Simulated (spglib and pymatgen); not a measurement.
Space group Pnma (No. 62); a = 6.0991 Å, b = 3.9541 Å, c = 7.2684 Å, α = β = γ = 90.00°

| atom | site | symmetry | x | y | z |
|---|---|---|---|---|---|
| Ti | 4c | .m. | 0.0197 | 0.2500 | 0.1863 |
| Si | 4c | .m. | 0.2241 | 0.7500 | 0.3758 |
| Ru | 4c | .m. | 0.1651 | 0.2500 | 0.5559 |

The cell is strained by -3 % along [110]; perpendicular directions and fractional coordinates are kept.

Which space group has the crystal after this change?

Monoclinic, point group 2/m (order 4, from 8), Pearson symbol mP12. Geometry alone; nothing is said of energy. Sites in one of the equivalent settings:

Space group P2₁/c (No. 14); a = 3.9194 Å, b = 7.2684 Å, c = 5.9709 Å, α = γ = 90.00°, β = 91.59°

```
atom  site  symmetry       x       y       z
----  ----  --------  ------  ------  ------
Ti      4e         1  0.2500  0.8137  0.0197
Si      4e         1  0.2500  0.1242  0.2759
Ru      4e         1  0.2500  0.4441  0.1651
```

The structure is the DFT-relaxed one (GGA, GGA+U or r2SCAN) of Materials Project entry mp-505822. By spglib and pymatgen, symprec 0.01 Å.
